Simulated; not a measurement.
A self-consistent single point of CuZn (Pm-3m, 2 atoms in the cell) with the unnamed code

Method: PBE, PAW files (plane waves; the unnamed code).

Input as run:

Input for the unnamed code:
```yaml
crystal:
  lattice:
    - [2.902800, 0.000000, 0.000000]
    - [0.000000, 2.902800, 0.000000]
    - [0.000000, 0.000000, 2.902800]
  atoms:
    - { symbol: Zn, position: [0.500000, 0.500000, 0.500000] }
    - { symbol: Cu, position: [0.000000, 0.000000, 0.000000] }
basis:
  ecutwfc: 420.0 eV
kpoints:
  mp_grid: { grid: [11, 11, 11] }
hamiltonian:
  xc: pbe
  pseudopotentials: { paw: { folder: ./paw }, kind: paw }
scf:
  occupations: { method: methfessel_paxton, width: 0.136 eV }
output:
  forces: true
  eigenvalues: true
  stress: true
```

Log, with long lists cut:

```
WARN dft: RAYON_NUM_THREADS=1 ignored (pool sized by the plan → 1); use --threads N
Pseudopotentials: kind: paw
Pseudopotential: Zn, paw, valence charge 12
Pseudopotential: Cu, paw, valence charge 19
Crystal: 2 atoms, lattice volume = 24.460 Å³
Basis set: ecut = 420 eV, 461 PW (Γ), exchange–correlation on 40×40×40 points (8 copies of the dense FFT grid, shifted against one another)
Bands: 20, of which v1, the nominal top of the filled ones, is band 16 counted from 1 (15 counted from 0)
Symmetry: 48 space group operations
Space group: Pm-3m (ITA 221), of the structure as read, at distance tolerance 2.9e-5 Å
k-points: 56 of 1331
Initial density: superposition of atomic densities (chi_scale 0.1, normalization cell, long waves kept (reshape's long-wave potential 0.00 eV rms))
Initial wavefunctions: pseudopotential atomic-orbital guess
Eigensolver: davidson
Functional: x = pbe(κ = 0.804, μ = 0.2195149727645171), c = pbe(β = 0.06672455060314922)
SCF iter   1: F=—  HF=-9946.283413 eV  |F-HF|=—  |Δ(HF+E_count)|=         —  Δρ=2.91e-1  dr2=1.37e1  ethr=3.10e-3  ⟨swp⟩=5.0  Hψ=5384  notcnv=0
all-band conjugate gradients solve this SCF's bands
preconditioner: auto → none
SCF iter   2: F=—  HF=-9944.526577 eV  |F-HF|=—  |Δ(HF+E_count)|=    1.76e0  S|Δr|=    0.00e0  Δρ=7.28e-2  dr2=1.06e0  ethr=3.10e-3  ⟨swp⟩=2.5  Hψ=2629  notcnv=0  defer=22
SCF iter   3: F=—  HF=-9944.377580 eV  |F-HF|=—  |Δ(HF+E_count)|=   1.49e-1  S|Δr|=    0.00e0  Δρ=2.40e-2  dr2=9.94e-2  ethr=3.10e-3  ⟨swp⟩=2.0  Hψ=1795  notcnv=0  defer=26
SCF iter   4: F=—  HF=-9944.365097 eV  |F-HF|=—  |Δ(HF+E_count)|=   1.25e-2  S|Δr|=    0.00e0  Δρ=7.89e-3  dr2=1.00e-2  ethr=3.21e-4  ⟨swp⟩=2.0  Hψ=2206  notcnv=0  defer=26
SCF iter   5: F=—  HF=-9944.362576 eV  |F-HF|=—  |Δ(HF+E_count)|=   2.52e-3  S|Δr|=    0.00e0  Δρ=1.82e-3  dr2=4.01e-4  ethr=3.24e-5  ⟨swp⟩=2.0  Hψ=1487  notcnv=0  defer=26
SCF iter   6: F=—  HF=-9944.362872 eV  |F-HF|=—  |Δ(HF+E_count)|=   2.96e-4  S|Δr|=    0.00e0  Δρ=1.28e-3  dr2=3.00e-4  ethr=1.29e-6  ⟨swp⟩=2.2  Hψ=1777  notcnv=0  defer=26
SCF iter   7: F=—  HF=-9944.362826 eV  |F-HF|=—  |Δ(HF+E_count)|=   4.62e-5  S|Δr|=    0.00e0  Δρ=4.10e-4  dr2=2.88e-5  ethr=9.67e-7  ⟨swp⟩=1.2  Hψ=1107  notcnv=0  defer=26
SCF iter   8: F=—  HF=-9944.362832 eV  |F-HF|=—  |Δ(HF+E_count)|=   6.79e-6  S|Δr|=    0.00e0  Δρ=9.00e-5  dr2=1.41e-6  ethr=9.29e-8  ⟨swp⟩=1.7  Hψ=1163  notcnv=0  defer=26
SCF iter   9: F=-9944.362832 eV  HF=-9944.362832 eV  |F-HF|=1.94e-8  |Δ(HF+E_count)|=   1.92e-7  S|Δr|=    0.00e0  Δρ=1.14e-5  dr2=2.25e-8  ethr=3.23e-10  ⟨swp⟩=6.0  Hψ=4688  notcnv=0
the search or the solves at the SCF's close seem to have found levels that the self-consistency loop had missed (the run counts 1) …
SCF 1 converged in 9 iterations: F = -9944.362832 eV  dr2 = 2.25e-8
SCF converged after 9 iterations
Stability not checked (fill_not_monotonic)
Free energy (F): -9944.362832 eV
Harris-Foulkes:  -9944.362832 eV  (|F-HF|=1.94e-8)
Internal energy: -9944.362911 eV  (E = F + TS)
E sigma→0 (E₀):  -9944.362852 eV
Entropy (-TS):   0.000079 eV (0.039 meV/atom)
Fermi energy:    15.022122 eV
--- Per-component energies (eV) ---
  E_band       = -303.216380
  E_kinetic    = 411.330804
  E_local      = -6362.494390  (includes V_loc(G=0)·N_el)
  E_nonlocal   = 1706.248125
  E_hartree    = 2620.833631
  E_xc         = -148.877407
  E_vxc        = -142.112156  (∫ρ·V_xc dr)
  E_paw        = -3710.535094  (= ΣΔE_a)
  E_vpaw       = -1157.844104  (= ΣTr[D̂ρ^β])
  E_aug_tail   = 0.000583  (compensation charges beyond the density's cutoff)
  E_ewald      = -4460.869163
  E_smearing   = 0.000079  (= −TS)
  E_closure    = -0.000000  (closes the sum)
  Σ components = -9944.362832   (vs F -9944.362832, Δ=0.00e0)
--- Forces (eV/Å), atoms counted from 1 ---
  atom   1  Zn     0.00000000     0.00000000     0.00000000
  atom   2  Cu    -0.00000000     0.00000000    -0.00000000
  max |Σ_I F_I| component: 1.28e-29 eV/Å
--- Stress (GPa, compression-positive) ---
        8.114052       0.000000       0.000000
        0.000000       8.114052       0.000000
        0.000000       0.000000       8.114052
  P = ⅓ Tr σ = 8.1141 GPa (81.141 kbar)
  The stress holds the Pulay correction. Without it, at fixed plane waves, as pw.x and ABINIT print it: P = 7.9543 GPa
--- Band table (eV; the first three rows and the last of 56) ---
  k-point 0: bands = ["-98.0031", "-55.3714", "-55.3714", "-55.3714", "4.3813", "7.1162", "7.1162", "7.8898", "7.8898", "7.8898", "11.4151", "11.4151", "12.3205", "12.3205", "12.3205", "21.4341", "21.4341", "21.4341", "26.6004", "26.6004"]
  k-point 1: bands = ["-98.0030", "-55.3723", "-55.3713", "-55.3713", "4.5357", "7.1361", "7.1509", "7.8758", "7.8758", "7.8974", "11.4035", "11.4293", "12.2650", "12.2650", "12.3133", "20.1043", "21.6732", "21.6732", "26.6782", "27.2704"]
  k-point 2: bands = ["-98.0029", "-55.3749", "-55.3711", "-55.3711", "4.9904", "7.1904", "7.2501", "7.8385", "7.8385", "7.9180", "11.3715", "11.4519", "12.1235", "12.1235", "12.2940", "17.7877", "22.3629", "22.3629", "26.9153", "27.6589"]
  k-point 55: bands = ["-98.0011", "-55.3812", "-55.3811", "-55.3811", "7.2452", "7.2667", "7.2667", "8.1916", "8.1916", "10.5644", "10.6712", "10.6712", "12.5557", "12.5557", "17.4894", "18.8521", "18.8521", "19.2677", "20.6282", "20.6282"]
```

The run converged in 9 iterations.

The starting cell has typed, rounded lattice constants, without a prior relaxation at this level. Its lattice was rescaled by a random factor within 2.5 % of one. Spin polarisation is off. With a pressure of about 8 GPa the cell is away from its equilibrium volume at this level. The unnamed code's pressure includes its estimate of the finite-basis (Pulay) stress.
